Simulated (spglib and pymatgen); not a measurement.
Space group I-42d (No. 122); a = b = 8.5677 Å, c = 8.5303 Å, α = β = γ = 90.00°

| atom | site | symmetry | x | y | z |
|---|---|---|---|---|---|
| Sm | 8d | .2. | 0.1268 | 0.2500 | 0.1250 |
| Eu | 4b | -4.. | 0.0000 | 0.0000 | 0.5000 |
| S | 16e | 1 | 0.1746 | 0.5742 | 0.0580 |

Task: Compute the powder pattern for Co Kα radiation (λ = 1.79026 Å).

Result: Simulated powder pattern, Co Kα, λ = 1.79026 Å (kinematic, ideal powder, no thermal factors, no anomalous dispersion; the 30 strongest lines at most, above 1 %, up to 2θ = 90°):

```json
[
 {"2θ (°)": "29.68", "d (Å)": "3.495", "I/Imax (%)": "100", "hkl": "(211)"},
 {"2θ (°)": "29.74", "d (Å)": "3.488", "I/Imax (%)": "49", "hkl": "(112)"},
 {"2θ (°)": "34.38", "d (Å)": "3.029", "I/Imax (%)": "5.0", "hkl": "(220)"},
 {"2θ (°)": "34.45", "d (Å)": "3.023", "I/Imax (%)": "6.8", "hkl": "(202)"},
 {"2θ (°)": "38.58", "d (Å)": "2.709", "I/Imax (%)": "43", "hkl": "(310)"},
 {"2θ (°)": "38.60", "d (Å)": "2.708", "I/Imax (%)": "46", "hkl": "(301)"},
 {"2θ (°)": "38.74", "d (Å)": "2.699", "I/Imax (%)": "45", "hkl": "(103)"},
 {"2θ (°)": "46.04", "d (Å)": "2.289", "I/Imax (%)": "28", "hkl": "(321)"},
 {"2θ (°)": "46.08", "d (Å)": "2.287", "I/Imax (%)": "27", "hkl": "(312)"},
 {"2θ (°)": "46.16", "d (Å)": "2.283", "I/Imax (%)": "25", "hkl": "(213)"},
 {"2θ (°)": "55.71", "d (Å)": "1.916", "I/Imax (%)": "18", "hkl": "(420)"},
 {"2θ (°)": "55.76", "d (Å)": "1.914", "I/Imax (%)": "19", "hkl": "(402)"},
 {"2θ (°)": "55.92", "d (Å)": "1.909", "I/Imax (%)": "19", "hkl": "(204)"},
 {"2θ (°)": "58.74", "d (Å)": "1.825", "I/Imax (%)": "12", "hkl": "(332)"},
 {"2θ (°)": "58.80", "d (Å)": "1.823", "I/Imax (%)": "25", "hkl": "(323)"},
 {"2θ (°)": "61.62", "d (Å)": "1.748", "I/Imax (%)": "7.4", "hkl": "(422)"},
 {"2θ (°)": "61.77", "d (Å)": "1.744", "I/Imax (%)": "4.0", "hkl": "(224)"},
 {"2θ (°)": "64.39", "d (Å)": "1.680", "I/Imax (%)": "15", "hkl": "(431)+(501)"},
 {"2θ (°)": "64.49", "d (Å)": "1.678", "I/Imax (%)": "11", "hkl": "(413)"},
 {"2θ (°)": "64.58", "d (Å)": "1.676", "I/Imax (%)": "12", "hkl": "(314)"},
 {"2θ (°)": "69.86", "d (Å)": "1.563", "I/Imax (%)": "4.2", "hkl": "(512)"},
 {"2θ (°)": "80.20", "d (Å)": "1.390", "I/Imax (%)": "14", "hkl": "(611)"},
 {"2θ (°)": "80.23", "d (Å)": "1.389", "I/Imax (%)": "11", "hkl": "(532)"},
 {"2θ (°)": "80.29", "d (Å)": "1.388", "I/Imax (%)": "10", "hkl": "(523)"},
 {"2θ (°)": "80.47", "d (Å)": "1.386", "I/Imax (%)": "11", "hkl": "(325)"},
 {"2θ (°)": "80.59", "d (Å)": "1.384", "I/Imax (%)": "7.2", "hkl": "(116)"},
 {"2θ (°)": "82.76", "d (Å)": "1.354", "I/Imax (%)": "3.9", "hkl": "(602)"},
 {"2θ (°)": "85.24", "d (Å)": "1.322", "I/Imax (%)": "6.9", "hkl": "(541)"},
 {"2θ (°)": "85.41", "d (Å)": "1.320", "I/Imax (%)": "7.0", "hkl": "(514)"},
 {"2θ (°)": "85.51", "d (Å)": "1.319", "I/Imax (%)": "7.5", "hkl": "(415)"}
]
```

Coordinates from mp-675037 of the Materials Project (computed, not measured). Analysis: spglib and pymatgen, 0.01 Å.
